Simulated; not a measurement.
## Run on a (001) slab of HgTe (cut from a parent of space group no. 216; 8 atoms in the cell): self-consistent single point

Computed with PBE, PAW files (plane waves).

The input file:

Input for the program:
```yaml
crystal:
  lattice:
    - [4.739747, 0.000000, 0.000000]
    - [-4.739747, 4.739747, 0.000000]
    - [0.000000, 0.000000, 23.515000]
  atoms:
    - { symbol: Hg, position: [0.000000, 0.000000, 0.465022] }
    - { symbol: Hg, position: [0.000000, 0.500000, 0.325112] }
    - { symbol: Hg, position: [0.000000, 0.000000, 0.744844] }
    - { symbol: Hg, position: [0.000000, 0.500000, 0.604933] }
    - { symbol: Te, position: [0.500000, 0.500000, 0.395067] }
    - { symbol: Te, position: [0.500000, 0.000000, 0.255156] }
    - { symbol: Te, position: [0.500000, 0.500000, 0.674888] }
    - { symbol: Te, position: [0.500000, 0.000000, 0.534978] }
basis:
  ecutwfc: 420.0
kpoints:
  mp_grid: { grid: [5, 5, 1] }
hamiltonian:
  xc: pbe
  pseudopotentials: { paw: { folder: ./paw }, kind: paw }
efield:
  axis: 3
  dipole_correction: true
scf:
  occupations: { method: gaussian, width: 0.1 }
output:
  forces: true
  eigenvalues: true
```

Log, with long lists cut:

```
WARN dft: RAYON_NUM_THREADS=1 ignored (pool sized by the plan → 1); use --threads N
Pseudopotentials: kind: paw
Pseudopotential: Hg, paw, valence charge 20
Pseudopotential: Te, paw, valence charge 16
Crystal: 8 atoms, lattice volume = 528.269 Å³
Basis set: ecut = 420 eV, 10279 PW (Γ), exchange–correlation on 64×90×320 points (8 copies of the dense FFT grid, shifted against one another)
Bands: 87, of which v1, the nominal top of the filled ones, is band 72 counted from 1 (71 counted from 0)
Symmetry: 4 space group operations
Space group: Pmm2 (ITA 25), of the structure as read, at distance tolerance 8.1e-5 Å
k-points: 9 of 25
Initial density: superposition of atomic densities (neutral atoms: chi_scale 0, normalization atom)
Initial wavefunctions: pseudopotential atomic-orbital guess
Eigensolver: davidson
Functional: x = pbe(κ = 0.804, μ = 0.2195149727645171), c = pbe(β = 0.06672455060314922)
SCF iter   1: F=—  HF=-83183.448088 eV  |F-HF|=—  |Δ(HF+E_count)|=         —  Δρ=1.95e-2  dr2=1.78e1  ethr=3.10e-3  p=0.000 e·Å  D=1.78e-6 V/Å  ΔV_dip=-0.00 eV  dr2_dipole=1.64e1  V_vac-E_F(+/−)=4.99/4.99 eV  ⟨swp⟩=11.3  Hψ=3790  notcnv=0  defer=18
all-band conjugate gradients solve this SCF's bands
efield: sawtooth ramp at fractional position 0.9500 (placed from the atoms, in the widest stretch of the axis that holds none …
preconditioner: auto → LDOS
SCF iter   2: F=—  HF=-83188.128957 eV  |F-HF|=—  |Δ(HF+E_count)|=    4.68e0  Δρ=3.27e-2  dr2=1.66e2  ethr=3.10e-3  p=0.747 e·Å  D=2.56e-1 V/Å  ΔV_dip=-6.02 eV  dr2_dipole=1.77e2  V_vac-E_F(+/−)=1.06/7.08 eV  ⟨swp⟩=3.8  Hψ=1333  notcnv=0  defer=77  recentre
SCF iter   3: F=—  HF=-83182.226448 eV  |F-HF|=—  |Δ(HF+E_count)|=    5.90e0  Δρ=1.07e-2  dr2=8.55e0  ethr=3.10e-3  p=0.116 e·Å  D=3.96e-2 V/Å  ΔV_dip=-0.93 eV  dr2_dipole=8.21e0  V_vac-E_F(+/−)=4.43/5.36 eV  ⟨swp⟩=3.1  Hψ=1308  notcnv=0  defer=73
SCF iter   4: F=—  HF=-83182.017454 eV  |F-HF|=—  |Δ(HF+E_count)|=   2.09e-1  Δρ=9.41e-3  dr2=1.00e1  ethr=3.10e-3  p=0.237 e·Å  D=8.10e-2 V/Å  ΔV_dip=-1.91 eV  dr2_dipole=1.04e1  V_vac-E_F(+/−)=4.01/5.92 eV  ⟨swp⟩=2.1  Hψ=941  notcnv=0  defer=81
SCF iter   5: F=—  HF=-83181.888971 eV  |F-HF|=—  |Δ(HF+E_count)|=   1.28e-1  Δρ=4.71e-3  dr2=3.04e0  ethr=3.10e-3  p=0.221 e·Å  D=7.57e-2 V/Å  ΔV_dip=-1.78 eV  dr2_dipole=3.23e0  V_vac-E_F(+/−)=4.09/5.87 eV  ⟨swp⟩=1.0  Hψ=885  notcnv=0  defer=81
SCF iter   6: F=—  HF=-83181.851873 eV  |F-HF|=—  |Δ(HF+E_count)|=   3.71e-2  Δρ=9.07e-4  dr2=2.39e-2  ethr=2.11e-3  p=0.201 e·Å  D=6.90e-2 V/Å  ΔV_dip=-1.62 eV  dr2_dipole=1.27e-2  V_vac-E_F(+/−)=4.19/5.81 eV  ⟨swp⟩=1.0  Hψ=699  notcnv=0  defer=83
SCF iter   7: F=—  HF=-83181.850827 eV  |F-HF|=—  |Δ(HF+E_count)|=   1.05e-3  Δρ=4.63e-4  dr2=1.18e-2  ethr=1.66e-5  p=0.197 e·Å  D=6.75e-2 V/Å  ΔV_dip=-1.59 eV  dr2_dipole=1.38e-3  V_vac-E_F(+/−)=4.21/5.80 eV  ⟨swp⟩=2.1  Hψ=740  notcnv=0  defer=79
SCF iter   8: F=—  HF=-83181.850374 eV  |F-HF|=—  |Δ(HF+E_count)|=   4.53e-4  Δρ=3.17e-4  dr2=5.68e-3  ethr=8.20e-6  p=0.194 e·Å  D=6.64e-2 V/Å  ΔV_dip=-1.56 eV  dr2_dipole=6.64e-4  V_vac-E_F(+/−)=4.23/5.79 eV  ⟨swp⟩=1.0  Hψ=704  notcnv=0  defer=79
SCF iter   9: F=—  HF=-83181.850121 eV  |F-HF|=—  |Δ(HF+E_count)|=   2.53e-4  Δρ=2.38e-4  dr2=5.38e-3  ethr=3.94e-6  p=0.190 e·Å  D=6.52e-2 V/Å  ΔV_dip=-1.53 eV  dr2_dipole=3.26e-3  V_vac-E_F(+/−)=4.25/5.79 eV  ⟨swp⟩=1.3  Hψ=713  notcnv=0  defer=79
SCF iter  10: F=—  HF=-83181.850003 eV  |F-HF|=—  |Δ(HF+E_count)|=   1.18e-4  Δρ=2.20e-4  dr2=6.52e-3  ethr=3.74e-6  p=0.188 e·Å  D=6.44e-2 V/Å  ΔV_dip=-1.51 eV  dr2_dipole=5.89e-3  V_vac-E_F(+/−)=4.27/5.78 eV  ⟨swp⟩=1.2  Hψ=706  notcnv=0  defer=79
SCF iter  11: F=—  HF=-83181.849889 eV  |F-HF|=—  |Δ(HF+E_count)|=   1.13e-4  Δρ=4.25e-5  dr2=1.02e-4  ethr=3.74e-6  p=0.188 e·Å  D=6.44e-2 V/Å  ΔV_dip=-1.51 eV  dr2_dipole=6.80e-5  V_vac-E_F(+/−)=4.27/5.79 eV  ⟨swp⟩=1.0  Hψ=726  notcnv=0  defer=79
SCF iter  12: F=—  HF=-83181.849902 eV  |F-HF|=—  |Δ(HF+E_count)|=   1.29e-5  Δρ=1.64e-5  dr2=7.05e-6  ethr=7.09e-8  p=0.188 e·Å  D=6.45e-2 V/Å  ΔV_dip=-1.52 eV  dr2_dipole=4.61e-6  V_vac-E_F(+/−)=4.27/5.79 eV  ⟨swp⟩=2.0  Hψ=862  notcnv=0  defer=79
SCF iter  13: F=—  HF=-83181.850058 eV  |F-HF|=—  |Δ(HF+E_count)|=   1.55e-4  Δρ=7.10e-6  dr2=2.81e-6  ethr=4.89e-9  p=0.188 e·Å  D=6.45e-2 V/Å  ΔV_dip=-1.52 eV  dr2_dipole=2.53e-6  V_vac-E_F(+/−)=4.27/5.79 eV  ⟨swp⟩=2.0  Hψ=980  notcnv=0  defer=79
SCF iter  14: F=—  HF=-83181.850058 eV  |F-HF|=—  |Δ(HF+E_count)|=   5.19e-8  Δρ=2.68e-6  dr2=1.35e-7  ethr=1.95e-9  p=0.188 e·Å  D=6.45e-2 V/Å  ΔV_dip=-1.52 eV  dr2_dipole=1.54e-9  V_vac-E_F(+/−)=4.27/5.79 eV  ⟨swp⟩=1.0  Hψ=704  notcnv=0  defer=79
SCF iter  15: F=-83181.850058 eV  HF=-83181.850058 eV  |F-HF|=1.51e-8  |Δ(HF+E_count)|=   1.53e-8  Δρ=1.02e-6  dr2=2.03e-8  ethr=6.94e-11  p=0.188 e·Å  D=6.45e-2 V/Å  ΔV_dip=-1.52 eV  dr2_dipole=3.27e-9  V_vac-E_F(+/−)=4.27/5.79 eV  ⟨swp⟩=16.2  [...]
WARN: efield: at this solve's end the planar-averaged density reaches 3.25e-5 e/Å³ inside the ramp window [0.9075, 0.0925] (bound 1e-5 e/Å³) …
SCF 1 converged in 15 iterations: F = -83181.850058 eV  dr2 = 2.03e-8
SCF converged after 15 iterations
Free energy (F): -83181.850058 eV
Harris-Foulkes:  -83181.850058 eV  (|F-HF|=1.51e-8)
Internal energy: -83181.802393 eV  (E = F + TS)
E sigma→0 (E₀):  -83181.826225 eV
Entropy (-TS):   -0.047665 eV (-5.958 meV/atom)
Fermi energy:    1.890080 eV
Dipole field:    D = 0.064539 V/Å  (p = 0.188414 e·Å, saw-weighted, corrected)
Work function:   Φ+ = 4.2716 eV   Φ− = 5.7894 eV
Levels:          The Fermi level and band energies are counted from a zero that moves with the ramp; work functions are not
Vacuum region:   at the solve's end the planar-averaged density reaches 3.25e-5 e/Å³ inside the ramp window [0.9075, 0.0925] (bound 1e-5 e/Å³)
--- Per-component energies (eV) ---
  E_band       = -4013.123656
  E_kinetic    = 2982.538369
  E_local      = -85759.402431  (includes V_loc(G=0)·N_el)
  E_nonlocal   = 592.380729
  E_hartree    = 41486.597438
  E_xc         = -1325.353834
  E_vxc        = -1397.671749  (∫ρ·V_xc dr)
  E_paw        = -58512.163396  (= ΣΔE_a)
  E_vpaw       = -3403.329858  (= ΣTr[D̂ρ^β])
  E_aug_tail   = 0.002330  (compensation charges beyond the density's cutoff)
  E_efield     = 0.006080  (sawtooth field / dipole correction)
  E_vefield    = -0.837170  (∫n·V_field dr)
  E_ewald      = 17353.592322
  E_smearing   = -0.047665  (= −TS)
  E_closure    = 0.000000  (closes the sum)
  Σ components = -83181.850058   (vs F -83181.850058, Δ=0.00e0)
--- Forces (eV/Å), atoms counted from 1 ---
  atom   1  Hg     0.00000000     0.00000000    -0.26430127
  atom   2  Hg     0.00000000     0.00000000    -0.57110230
  atom   3  Hg     0.00000000     0.00000000     0.02357086
  atom   4  Hg     0.00000000     0.00000000    -0.22120954
  atom   5  Te     0.00000000     0.00000000     0.32265611
  atom   6  Te     0.00000000     0.00000000     0.39020378
  atom   7  Te     0.00000000     0.00000000     0.10488637
  atom   8  Te     0.00000000     0.00000000     0.21527709
  max |Σ_I F_I| component: 1.89e-5 eV/Å
--- Band table (eV; the first three rows and the last of 9) ---
  k-point 0: bands = ["-113.0619", "-112.7515", "-112.7437", "-112.3628", "-61.4281", "-61.4153", "-61.4141", "-61.1105", "-61.1098", "-61.1085", "-61.1074", "-61.1067", "-61.0893", "-60.7251", "-60.7222", "-60.7011", "-35.0527", "-35.0497", [...]
  k-point 1: bands = ["-113.0619", "-112.7515", "-112.7437", "-112.3628", "-61.4281", "-61.4153", "-61.4141", "-61.1105", "-61.1098", "-61.1085", "-61.1074", "-61.1067", "-61.0893", "-60.7251", "-60.7222", "-60.7012", "-35.0527", "-35.0498", [...]
  k-point 2: bands = ["-113.0619", "-112.7515", "-112.7437", "-112.3628", "-61.4281", "-61.4153", "-61.4141", "-61.1105", "-61.1098", "-61.1086", "-61.1074", "-61.1067", "-61.0892", "-60.7251", "-60.7222", "-60.7012", "-35.0526", "-35.0500", [...]
  k-point 8: bands = ["-113.0619", "-112.7515", "-112.7437", "-112.3628", "-61.4282", "-61.4153", "-61.4141", "-61.1105", "-61.1098", "-61.1085", "-61.1075", "-61.1067", "-61.0893", "-60.7251", "-60.7222", "-60.7011", "-35.0527", "-35.0498", [...]
```

The run converged in 15 iterations.

The starting cell comes from a database of computed structures (which also holds hypothetical and non-ambient phases and stackings), without a prior relaxation at this level. The slab is cut from that crystal, and its faces are unrelaxed. Its lattice was rescaled in the plane by a random factor within 2.5 % of one. Spin-orbit coupling is off. Spin polarisation is off, though cut faces can carry moments; the slab shows no gap.
